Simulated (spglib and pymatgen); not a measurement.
# YbIn₅Co: one structure

```
YbIn5Co
1.0
    4.59085     0.00000     0.00000
    0.00000     4.59085     0.00000
    0.00000     0.00000     7.60749
Yb In Co
1 5 1
Direct
  0.00000   0.00000   0.00000
  0.00000   0.50000   0.30843
  0.00000   0.50000   0.69157
  0.50000   0.00000   0.30843
  0.50000   0.00000   0.69157
  0.50000   0.50000   0.00000
  0.00000   0.00000   0.50000
```

Q: What is the symmetry of this crystal? Give space group, standard cell and sites.

A: Tetragonal, point group 4/mmm, Pearson symbol tP7; the primitive cell holds 7 atoms. Sites, in one of the equivalent choices of origin:

Space group P4/mmm (No. 123); a = b = 4.5908 Å, c = 7.6075 Å, α = β = γ = 90.00°

```
atom  site  symmetry       x       y       z
----  ----  --------  ------  ------  ------
Yb      1a     4/mmm  0.0000  0.0000  0.0000
In      4i      2mm.  0.0000  0.5000  0.3084
In      1c     4/mmm  0.5000  0.5000  0.0000
Co      1b     4/mmm  0.0000  0.0000  0.5000
```

Structure: Materials Project mp-20972, relaxed with DFT. By spglib and pymatgen, symprec 0.01 Å.
